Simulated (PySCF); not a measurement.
Gas-phase reaction: 5 (CH3)2SiH2 + F2 → 4 CH3SiH3 + vinylsilane + 2 C2H5F

Energies from PySCF, thermal terms from the rigid-rotor harmonic-oscillator model, ideal gas at 1 bar. † marks an energy on the PBE0/def2-TZVP geometry and frequencies; other levels use their own. MP2 and CCSD(T) freeze the core. 6-31G* has spherical d functions here. All species are closed-shell singlets. B3LYP is the form with VWN-RPA correlation. MP2 isn't extrapolated to the basis-set limit; its ΔH°(298 K) is -162.4 kJ in def2-SVP and -126.3 kJ in def2-TZVPP. CCSD(T) isn't extrapolated to the basis-set limit; its ΔH°(298 K) is -174.2 kJ in def2-SVP and -130.6 kJ in def2-TZVPP. The harmonic model lacks anharmonicity and excited electronic states, which grow with temperature; levels with a mode under 35 cm⁻¹ are left out. Internal rotation in (CH3)2SiH2, CH3SiH3, vinylsilane, C2H5F is treated as a harmonic vibration of one conformer, which makes the entropy rough.

```tsv
level	ΔE electronic, kJ	ΔH°(298 K), kJ	ΔS°(298 K), J/K	ΔG°(1600 K), kJ
B3LYP/6-31G*	-140	-159	144	-355
CCSD(T)/def2-SVP†	-156	-174	147	-372
CCSD(T)/def2-TZVPP†	-113	-131	147	-329
HF/def2-TZVP†	-231	-249	147	-447
M06-2X/def2-TZVP†	-124	-142	147	-340
MP2/def2-SVP†	-144	-162	147	-360
PBE/def2-SVP	-112	-131	146	-326
r2SCAN/def2-TZVP†	-91	-109	147	-307
```
ΔH° is lowest at HF/def2-TZVP† and highest at r2SCAN/def2-TZVP†. No reference value is set beside these.
